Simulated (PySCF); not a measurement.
Gas-phase reaction: 2 Ga(CH3)2Cl → 2 GaH3 + C2H6 + 2 C + 2 Cl

Computed with PySCF and rigid-rotor harmonic-oscillator thermochemistry at 1 bar. † marks an energy on the PBE0/def2-TZVP geometry and frequencies; other levels use their own. MP2 freezes the core. 6-31G* has spherical d functions here. Open shells (unrestricted): C (multiplicity 3, electronic degeneracy 9), Cl (multiplicity 2, electronic degeneracy 6); the rest are closed-shell singlets. Spin-orbit splitting is ignored; it lowers the true energy and changes the entropy of C, Cl. B3LYP is the form with VWN-RPA correlation. Ga: all electrons, no relativistic terms. Methyl groups turn as free rotors in Ga(CH3)2Cl. Ga(CH3)2Cl, GaH3: computed as isolated molecules; such fragments, hydroxides, amides, oligomers or adducts are transient or little studied in the gas. MP2 isn't extrapolated to the basis-set limit; its ΔH°(298 K) is 2214.5 kJ in def2-SVP and 2311.2 kJ in def2-TZVPP. The harmonic model lacks anharmonicity and excited electronic states, which grow with temperature; levels with a mode under 35 cm⁻¹ are left out. Internal rotation in C2H6 is treated as a harmonic vibration of one conformer, which makes the entropy rough.

ΔH° and ΔS° at 298 K: B3LYP/6-31G* 2170 kJ, 607 J/K; BLYP/def2-TZVP† 2161 kJ, 607 J/K; HF/6-31G* 1637 kJ, 611 J/K; M06-2X/def2-TZVP† 2297 kJ, 607 J/K; MP2/def2-SVP† 2215 kJ, 607 J/K.

Q: With the heat capacities included, give log10 K (1 bar) at 500, 1000, 1400, 1800, 2500 K from B3LYP/6-31G*, BLYP/def2-TZVP†, HF/6-31G*, M06-2X/def2-TZVP†, MP2/def2-SVP†.

A: 
```tsv
T (K)	B3LYP/6-31G*	BLYP/def2-TZVP†	HF/6-31G*	M06-2X/def2-TZVP†	MP2/def2-SVP†
500	-194.9	-193.9	-138.9	-208.2	-199.5
1000	-81.2	-80.7	-53.1	-87.9	-83.6
1400	-48.6	-48.4	-28.4	-53.5	-50.4
1800	-30.5	-30.4	-14.8	-34.3	-31.9
2500	-12.8	-12.7	-1.4	-15.6	-13.9
```
